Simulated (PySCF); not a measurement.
Gas-phase reaction: 2 SiCl₂ → 2 SiCl + Cl₂

Method: PySCF energies plus ideal-gas RRHO corrections (1 bar). The comparison is the NASA 1993 polynomial table, which mixes measured and estimated data. After a fit of one offset per element over all species, the range-separated, M06-2X, PBE0/def2-QZVP and CCSD(T)/def2-TZVPP enthalpies, where run, lie to one side of the table for SiCl (-55 kJ/mol): a fault of the table's entry, another state or a shared error of the levels is possible; this was not checked at source. † marks an energy on the PBE0/def2-TZVP geometry and frequencies; other levels use their own. CCSD(T) freezes the core. 6-31G* has spherical d functions here. Open shells (unrestricted): SiCl (multiplicity 2, electronic degeneracy 4); the rest are closed-shell singlets. Spin-orbit splitting is ignored; it lowers the true energy and changes the entropy of SiCl. B3LYP is the form with VWN-RPA correlation. For this reaction the table lies outside the span of B3LYP, CCSD(T), M06-2X, MP2, PBE0, r2SCAN, ωB97M-V, ωB97X-V in their largest bases here; which side is off was not settled. CCSD(T) isn't extrapolated to the basis-set limit; its ΔH°(298 K) is 606.5 kJ in def2-SVP and 618.8 kJ in def2-TZVPP. The harmonic model lacks anharmonicity and excited electronic states, which grow with temperature; levels with a mode under 35 cm⁻¹ are left out. The table's entry may be an old estimate for SiCl₂, SiCl (not checked at source).

ΔH° and ΔS° at 298 K: table 734 kJ, 136 J/K; B3LYP/6-31G* 599 kJ, 136 J/K; BLYP/def2-TZVP† 590 kJ, 136 J/K; CCSD(T)/def2-TZVPP† 619 kJ, 136 J/K; HF/6-31G* 537 kJ, 139 J/K.

Q: With the heat capacities included, give log10 K at 500, 600, 1400, 2000, 2500 K for each.

A: 
```tsv
T (K)	table	B3LYP/6-31G*	BLYP/def2-TZVP†	CCSD(T)/def2-TZVPP†	HF/6-31G*
500	-69.6	-55.4	-54.6	-57.5	-48.9
600	-56.8	-45.0	-44.3	-46.8	-39.5
1400	-20.3	-15.3	-15.0	-16.1	-12.9
2000	-12.1	-8.7	-8.5	-9.2	-6.9
2500	-8.3	-5.6	-5.4	-6.0	-4.2
```
Ten kJ in ΔG° is worth 1.04 decades in K at 500 K and 0.21 at 2500 K. Holding ΔH° and ΔS° at their 298 K values would give -8.2 (table), -5.4 (B3LYP/6-31G*), -5.2 (BLYP/def2-TZVP†) at 2500 K.
